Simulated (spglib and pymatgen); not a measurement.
Simulated powder pattern, Cu Kα1, λ = 1.54056 Å (kinematic, ideal powder, no thermal factors, no anomalous dispersion; the 14 strongest lines at most, above 1 %, up to 2θ = 90°):

```
2θ (°)  I/Imax (%)
------  ----------
26.80           11
31.08           35
32.76          100
33.03           14
35.31           33
37.06           70
42.45           13
53.23          9.5
53.41           11
54.03          9.2
54.99           13
57.77           17
67.33           19
69.13           17
```

Task: To which candidate does the pattern belong?
A. Tm6CoBi2, P-62m (No. 189), a = b = 8.2054 Å, c = 4.0860 Å, α = β = 90.00°, γ = 120.00°
B. Tm2InPd2, P4/mbm (No. 127), a = b = 7.6789 Å, c = 3.5754 Å, α = β = γ = 90.00°
C. Tm5BiPd2, I4/mcm (No. 140), a = b = 7.6652 Å, c = 13.5663 Å, α = β = γ = 90.00°

Result: C, Tm5BiPd2, I4/mcm (No. 140), a = b = 7.6652 Å, c = 13.5663 Å, α = β = γ = 90.00°

Other candidates: Tm2InPd2, DFT-relaxed, Materials Project mp-21205; Tm6CoBi2, DFT-relaxed, Materials Project mp-569871.

The structure is the DFT-relaxed one (GGA, GGA+U or r2SCAN) of Materials Project entry mp-1207987. (spglib and pymatgen; tolerance 0.01 Å.)
